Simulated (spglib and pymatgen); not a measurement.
NbRu3 in Pm-3m

Space group Pm-3m (No. 221); a = 3.885 Å, b = 3.885 Å, c = 3.885 Å, α = 90.00°, β = 90.00°, γ = 90.00°

| atom | site | symmetry | x | y | z |
|---|---|---|---|---|---|
| Nb | 1a | m-3m | 0.0000 | 0.0000 | 0.0000 |
| Ru | 3c | 4/mm.m | 0.0000 | 0.5000 | 0.5000 |

All Ru atoms are moved by 0.15 Å along [100], the rest is kept.

### Question
Give the symmetry of the changed crystal and its independent sites.

### Answer
Tetragonal, point group 4mm (order 8, from 48), Pearson symbol tP4. Geometry alone; nothing is said of energy. Sites in one of the equivalent settings:

Space group P4mm (No. 99); a = 3.885 Å, b = 3.885 Å, c = 3.885 Å, α = 90.00°, β = 90.00°, γ = 90.00°

| atom | site | symmetry | x | y | z |
|---|---|---|---|---|---|
| Nb | 1a | 4mm | 0.0000 | 0.0000 | 0.0000 |
| Ru | 1b | 4mm | 0.5000 | 0.5000 | 0.0386 |
| Ru | 2c | 2mm. | 0.0000 | 0.5000 | 0.5386 |

Structure: Materials Project mp-11517, relaxed with DFT. Analysis: spglib and pymatgen, 0.01 Å.
